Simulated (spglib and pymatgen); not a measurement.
Simulated powder pattern, Cu Kα, λ = 1.54184 Å (kinematic, ideal powder, no thermal factors, no anomalous dispersion; the 14 strongest lines at most, above 1 %, up to 2θ = 90°):

```tsv
2θ (°)	I/Imax (%)
13.38	62
18.02	53
24.29	100
25.56	54
28.52	56
29.21	59
34.53	42
35.55	28
41.09	18
45.44	22
45.70	27
45.90	24
46.48	22
49.69	16
```

Which structure gives this pattern?
A) DyWClO4, C2/m (No. 12), a = 10.3938 Å, b = 7.3705 Å, c = 6.9820 Å, α = γ = 90.00°, β = 107.61°
B) MoH2Cl2O3, Pmn2₁ (No. 31), a = 9.2640 Å, b = 3.9299 Å, c = 7.8900 Å, α = β = γ = 90.00°
C) GdMoClO4, C2/m (No. 12), a = 10.4063 Å, b = 7.4237 Å, c = 6.9855 Å, α = γ = 90.00°, β = 107.13°
D) DyMoClO4, C2/m (No. 12), a = 10.3113 Å, b = 7.3297 Å, c = 6.9271 Å, α = γ = 90.00°, β = 107.26°

D, DyMoClO4, C2/m (No. 12), a = 10.3113 Å, b = 7.3297 Å, c = 6.9271 Å, α = γ = 90.00°, β = 107.26°

Other candidates: MoH2Cl2O3, DFT-relaxed, Materials Project mp-731671; DyWClO4, DFT-relaxed, Materials Project mp-1103766; GdMoClO4, DFT-relaxed, Materials Project mp-559032.

Coordinates from mp-555683 of the Materials Project (computed, not measured). Worked out with spglib and pymatgen to 0.01 Å.
